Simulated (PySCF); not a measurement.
CH4O2Si, SMILES O=C(O)[SiH3].

The structure is a stationary point at ωB97X-D3(BJ)/def2-SVP. The values are those of a single conformer.

Computed with PySCF with SMD-ωB97X/def2-SVP.

Solvation free energies are E(SMD) − E(gas) at the gas-phase geometry, for 1 M in both phases. In vacuum the dipole moment is 1.35 D.

### Question
Rank water, cyclohexanone, benzene by solvation free energy, most negative first.

### Answer
cyclohexanone (-3.7 kcal/mol), water (-3.4 kcal/mol), benzene (-2.6 kcal/mol)
